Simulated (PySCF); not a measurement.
SiF₃Cl, SMILES F[Si](F)(Cl)F. The structure is a stationary point at B3LYP-D3(BJ)/def2-SVP.

Computed equilibrium geometry at B3LYP-D3(BJ)/def2-SVP (PySCF confirms it by a frequency run) as Cartesian coordinates in Å, and its point group:
point group C3v.
```xyz
5

F     -1.2946     0.7474     0.8909
Si     0.0000     0.0000     0.3321
F      0.0000    -1.4948     0.8909
F      1.2946     0.7474     0.8909
Cl     0.0000     0.0000    -1.6884
```
